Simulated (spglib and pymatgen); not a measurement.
# Ti2O3 in Pnma

Space group Pnma (No. 62); a = 7.829 Å, b = 2.838 Å, c = 8.145 Å, α = 90.00°, β = 90.00°, γ = 90.00°

| atom | site | symmetry | x | y | z |
|---|---|---|---|---|---|
| Ti | 4c | .m. | 0.0307 | 0.2500 | 0.6841 |
| Ti | 4c | .m. | 0.1965 | 0.2500 | 0.0191 |
| O | 4c | .m. | 0.4422 | 0.2500 | 0.3755 |
| O | 4c | .m. | 0.1212 | 0.2500 | 0.4472 |
| O | 4c | .m. | 0.2069 | 0.7500 | 0.1905 |

Decompose the zone-centre vibrations into irreducible representations and say which are IR or Raman active.

Point group mmm, 20 atoms in the primitive cell, 60 modes. Γ = 10Ag + 5B1g + 10B2g + 5B3g + 5Au + 10B1u + 5B2u + 10B3u. Acoustic: B1u + B2u + B3u. IR active: 9B1u + 4B2u + 9B3u. Raman active: 10Ag + 5B1g + 10B2g + 5B3g. Silent: 5Au. (Labels as in phonopy's character tables, standard setting.)

The structure is the DFT-relaxed one (GGA, GGA+U or r2SCAN) of Materials Project entry mp-1188323. (spglib and pymatgen; tolerance 0.01 Å.)
